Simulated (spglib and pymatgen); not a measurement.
Space group Pm-3m (No. 221); a = 3.3566 Å, b = 3.3566 Å, c = 3.3566 Å, α = 90.00°, β = 90.00°, γ = 90.00°

```
atom  site  symmetry       x       y       z
----  ----  --------  ------  ------  ------
Tm      1b      m-3m  0.5000  0.5000  0.5000
Ir      1a      m-3m  0.0000  0.0000  0.0000
```

All Ir atoms are moved by 0.15 Å along [100], the rest is kept.

**Question.** Which space group has the crystal after this change?

**Answer.** Tetragonal, point group 4mm (order 8, from 48), Pearson symbol tP2. (No energy is implied.) Sites in one of the equivalent settings:

Space group P4mm (No. 99); a = b = c = 3.3566 Å, α = β = γ = 90.00°

```csv
atom,site,symmetry,x,y,z
Tm,1b,4mm,0.5000,0.5000,0.5000
Ir,1a,4mm,0.0000,0.0000,0.0447
```

Structure: Materials Project mp-11483, relaxed with DFT. Analysis: spglib and pymatgen, 0.01 Å.
